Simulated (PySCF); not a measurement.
Gas-phase reaction: 3 C4H6 (butadiene) ⇌ C6H6 + 2 C3H6 (cyclic)

Energies from PySCF, thermal terms from the rigid-rotor harmonic-oscillator model, ideal gas at 1 bar. 'Table' is the NASA 1993 thermochemical table (part measured, part estimated). † marks an energy on the PBE0/def2-TZVP geometry and frequencies; other levels use their own. 6-31G* has spherical d functions here. All species are closed-shell singlets.

ωB97X-V/def2-TZVP† gives ΔH°(298 K) = -198.1 kJ.

Question: What does HF/6-31G* give, and where does the table lie?

Answer: HF/6-31G*: -150.7 kJ. Table: -140.5 kJ.
